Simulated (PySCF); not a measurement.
SMILES C(C)CCB (GFN2-xTB optimised geometry):

```
16

B      0.466     2.043     0.000
H     -0.111     3.061     0.000
H      1.636     2.043     0.000
C     -0.350     0.706    -0.025
C      0.444    -0.594     0.128
C     -0.433    -1.848     0.126
C     -1.083    -2.124    -1.225
H     -1.138     0.731     0.736
H     -0.893     0.682    -0.977
H      1.176    -0.669    -0.679
H      0.997    -0.559     1.070
H      0.184    -2.707     0.400
H     -1.211    -1.746     0.888
H     -0.325    -2.199    -2.003
H     -1.777    -1.333    -1.497
H     -1.636    -3.061    -1.195
```

Calculation: B3LYP/def2-TZVP (PySCF 2.14.0).

**Question.** What are the frontier orbital energies and the dipole moment?

**Answer.** HOMO-2 -9.00 eV, HOMO-1 -8.61 eV, HOMO -8.32 eV, LUMO -1.52 eV, LUMO+1 0.84 eV; dipole moment 0.60 D.

On the same geometry PBE/def2-TZVP (PySCF) gives HOMO-2 -7.80 eV, HOMO-1 -7.42 eV, HOMO -7.17 eV, LUMO -2.31 eV, LUMO+1 0.39 eV; dipole moment 0.70 D.

Meta-Löwdin charges at B3LYP/def2-TZVP: B1 0.05, H2 0.00, H3 0.00, C4 -0.31, C5 -0.18, C6 -0.18, C7 -0.33, H8 0.12, H9 0.13, H10 0.09, H11 0.09, H12 0.10, H13 0.09, H14 0.10, H15 0.10, H16 0.11.
